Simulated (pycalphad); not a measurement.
Effect of Al content in Sn-Al

CALPHAD calculation (pycalphad, COST 507 light-alloy database (1999)), 1 atm. These are 1990s assessments: newer ones move some temperatures and phases. Phase fractions are per mole of atoms.

```tsv
alloy	liquidus (°C)	first solid	solidus (°C)	phases at 77 °C
Sn-0.1301Al (wt.%)	231	BCT_A5	230	BCT_A5 1.00, FCC_A1 under 0.01
Sn-0.5322Al (wt.%)	242	FCC_A1	229	BCT_A5 0.98, FCC_A1 0.02
Sn-0.8056Al (wt.%)	276	FCC_A1	229	BCT_A5 0.97, FCC_A1 0.03
Sn-1.084Al (wt.%)	303	FCC_A1	229	BCT_A5 0.95, FCC_A1 0.05
```

FCC_A1 is fcc; BCT_A5 is bct (Sn).
